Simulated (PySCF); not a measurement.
Gas-phase reaction: 4 C2H3Cl → C2Cl4 + 2 C3H6 (cyclic)

Method: PySCF energies (xtb for GFN2) plus ideal-gas RRHO corrections (1 bar). † marks an energy on the PBE0/def2-TZVP geometry and frequencies; other levels use their own. MP2 and CCSD(T) freeze the core. 6-31G* has spherical d functions here. All species are closed-shell singlets. B3LYP is the form with VWN-RPA correlation. MP2 isn't extrapolated to the basis-set limit; its ΔH°(298 K) is -62.0 kJ in def2-SVP and -40.7 kJ in def2-TZVPP. CCSD(T) isn't extrapolated to the basis-set limit; its ΔH°(298 K) is -16.0 kJ in def2-SVP and 4.5 kJ in def2-TZVPP. The harmonic model lacks anharmonicity and excited electronic states, which grow with temperature; levels with a mode under 35 cm⁻¹ are left out. Soft modes under 120 cm⁻¹ make the harmonic entropy rough for C2Cl4.

| level | ΔE electronic, kJ | ΔH°(298 K), kJ | ΔS°(298 K), J/K | ΔG°(2500 K), kJ |
|---|---|---|---|---|
| B3LYP/6-31G* | 1 | 16 | -240 | 600 |
| B3LYP/def2-TZVP† | 25 | 40 | -240 | 622 |
| BLYP/def2-TZVP† | 55 | 70 | -240 | 652 |
| CCSD(T)/def2-SVP† | -31 | -16 | -240 | 566 |
| GFN2-xTB | -165 | -145 | -235 | 435 |
| M06-2X/def2-TZVP† | -46 | -31 | -240 | 551 |
| MP2/def2-TZVPP† | -56 | -41 | -240 | 541 |
| PBE0/def2-QZVP† | -52 | -37 | -240 | 545 |
| PBE0/def2-SVP† | -82 | -66 | -240 | 515 |
| r2SCAN/def2-TZVP† | -37 | -21 | -240 | 560 |
| ωB97M-V/def2-TZVP† | -31 | -16 | -240 | 565 |
ΔH° is lowest at GFN2-xTB and highest at BLYP/def2-TZVP†. No reference value is set beside these.
